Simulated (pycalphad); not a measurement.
All values are pycalphad results on the COST 507 light-alloy database (1999) (1 atm), not direct measurements. These are 1990s assessments: newer ones move some temperatures and phases. Phase fractions are per mole of atoms.

**Question.** Give the equilibrium state of Li-12.3Al-73Mg (at.%) at 500 K.

**Answer.** hcp, fraction 0.760, with 0.74 Al, 95.6 Mg at.%; ALLI, fraction 0.240, with 48.9 Al, 1.4 Mg at.%.

**Question.** Give the equilibrium state of Li-12.3Al-73Mg (at.%) at 800 K.

**Answer.** liquid, fraction 0.836, with 14.0 Al, 70.3 Mg at.%; hcp, fraction 0.164, with 3.7 Al, 86.5 Mg at.%.

Database names, with the compositions (at.%) that they take in these runs: ALLI: Li 49 Al 48 Mg 1-3.
